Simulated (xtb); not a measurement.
C3H12AlN, triplet, at a GFN2-xTB geometry (such geometries of metal compounds can be far from the true shape) (a higher spin typed on purpose: for a closed-shell molecule this is an excited state); GFN0-xTB (xtb).

xtb was given this input:
```
$ xtb coord --gfn 0 --uhf 2 --json

# file coord
$coord
     -0.0692240506       0.7542970517       1.1109783035  al
     -0.3305779546       3.4656196492      -1.8538063238  c
     -0.5744327302       2.8305820605      -3.8037505556  h
      1.3859468150       4.6121350272      -1.7551531715  h
     -1.9163951491       4.6949123069      -1.3813647582  h
      0.3737079109      -2.9747376636       2.5627480399  c
      2.2217265895      -3.0306712136       3.4859953566  h
      0.2373952570      -4.5931964187       1.2871970031  h
     -1.0529377277      -3.2009927962       4.0333494452  h
     -3.5169644528      -0.7575243826      -0.5438129308  c
     -4.7065376375       0.8341463141      -1.0222094770  h
     -4.4040760864      -1.9317199587       0.8745174026  h
     -3.0730673515      -1.8561966006      -2.2167170578  h
      3.2272851038      -0.5825043929      -1.3640651092  n
      4.4674904385      -1.7154606648      -0.4445346949  h
      4.1872601925       0.8471109692      -2.2018497509  h
      2.3795513186      -1.6191256395      -2.7405146709  h
$end
```

It wrote (shortened):

```
   ID    Z sym.   atoms
    1   13 al     1
    2    6 c      2, 6, 10
    3    1 h      3-5, 7-9, 11-13, 15-17
    4    7 n      14

           -------------------------------------------------
          |                Calculation Setup                |
           -------------------------------------------------

           -------------------------------------------------
          |                 G F N 0 - x T B                 |
           -------------------------------------------------

          ...................................................
          :                      SETUP                      :
          :.................................................:
          :  # basis functions                  50          :
          :  # atomic orbitals                  49          :
          :  # shells                           35          :
          :  # electrons                        32          :
          :  electronic temp.          300.0000000     K    :
          :  accuracy                    1.0000000          :
          :  -> integral cutoff          0.2500000E+02      :
          :  -> integral neglect         0.1000000E-07      :
          ...................................................

         :::::::::::::::::::::::::::::::::::::::::::::::::::::
         ::                     SUMMARY                     ::
         :::::::::::::::::::::::::::::::::::::::::::::::::::::
         :: total energy             -17.085058610691 Eh    ::
         :: gradient norm              0.029507361715 Eh/a0 ::
         :: HOMO-LUMO gap              3.147145325004 eV    ::
         ::.................................................::
         :: H0 energy                -17.200739368064 Eh    ::
         :: repulsion energy           0.240970255099 Eh    ::
         :: electrostat energy        -0.120799842121 Eh    ::
         :: -> Gsolv                   0.000000000000 Eh    ::
         ::    -> Gsasa                0.000000000000 Eh    ::
         ::    -> Gshift               0.000000000000 Eh    ::
         :: dispersion energy         -0.004489655604 Eh    ::
         :: short-range corr.         -0.000000000000 Eh    ::
         :: add. restraining           0.000000000000 Eh    ::
         :: total charge               0.000000000000 e     ::
         :::::::::::::::::::::::::::::::::::::::::::::::::::::

           -------------------------------------------------
[...]
    13   1 h        0.925     0.148     1.409     1.856
    14   7 n        3.173    -1.301    68.876    12.427
    15   1 h        0.860     0.365     0.549     1.161
    16   1 h        0.860     0.365     0.549     1.161
    17   1 h        0.860     0.365     0.549     1.160

 Mol. C6AA /au·bohr⁶  :       2580.254114
 Mol. C8AA /au·bohr⁸  :      85802.666883
 Mol. α(0) /au        :         82.287510

Wiberg/Mayer (AO) data.
largest (>0.10) Wiberg bond orders for each atom

 ---------------------------------------------------------------------------
     #   Z sym  total        # sym  WBO       # sym  WBO       # sym  WBO
 ---------------------------------------------------------------------------
     1  13 al   2.371 --     2 c    0.605     6 c    0.605    10 c    0.547
                            14 n    0.328
     2   6 c    3.715 --     3 h    0.962     5 h    0.952     4 h    0.948
                             1 al   0.605     6 c    0.149
     3   1 h    0.982 --     2 c    0.962
     4   1 h    0.985 --     2 c    0.948
     5   1 h    0.983 --     2 c    0.952
     6   6 c    3.715 --     8 h    0.962     9 h    0.952     7 h    0.948
                             1 al   0.605     2 c    0.149
     7   1 h    0.985 --     6 c    0.948
     8   1 h    0.982 --     6 c    0.962
     9   1 h    0.983 --     6 c    0.952
    10   6 c    3.623 --    11 h    0.958    12 h    0.958    13 h    0.952
                             1 al   0.547
    11   1 h    0.979 --    10 c    0.958
    12   1 h    0.979 --    10 c    0.958
    13   1 h    0.980 --    10 c    0.952
    14   7 n    3.289 --    16 h    0.971    15 h    0.971    17 h    0.961
                             1 al   0.328
    15   1 h    0.967 --    14 n    0.971
    16   1 h    0.967 --    14 n    0.971
    17   1 h    0.967 --    14 n    0.961
 ---------------------------------------------------------------------------

Topologies differ in total number of bonds
Writing topology from bond orders to xtbtopo.mol

 dipole moment from electron density (au)
     X       Y       Z
   1.1133  -0.5557  -0.9878  total (Debye):    4.038

           -------------------------------------------------
          | TOTAL ENERGY              -17.085058610691 Eh   |
          | GRADIENT NORM               0.029507361715 Eh/α |
          | HOMO-LUMO GAP               3.147145325004 eV   |
           -------------------------------------------------

normal termination of xtb
```
